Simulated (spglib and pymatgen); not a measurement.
Space group P6₃/mmc (No. 194); a = b = 11.0689 Å, c = 4.0958 Å, α = β = 90.00°, γ = 120.00°

```json
[
 {"atom": "Pm", "site": "2d", "symmetry": "-6m2", "x": "0.6667", "y": "0.3333", "z": "0.2500"},
 {"atom": "I", "site": "6h", "symmetry": "mm2", "x": "0.2106", "y": "0.4212", "z": "0.2500"}
]
```

Q: List all atoms of the conventional cell.

A: 8 atoms, in fractional coordinates:

```csv
atom,x,y,z
Pm,0.3333,0.6667,0.7500
Pm,0.6667,0.3333,0.2500
I,0.2106,0.4212,0.2500
I,0.2106,0.7894,0.2500
I,0.4212,0.2106,0.7500
I,0.5788,0.7894,0.2500
I,0.7894,0.2106,0.7500
I,0.7894,0.5788,0.7500
```

Structure: Materials Project mp-863695, relaxed with DFT. Analysis: spglib and pymatgen, 0.01 Å.
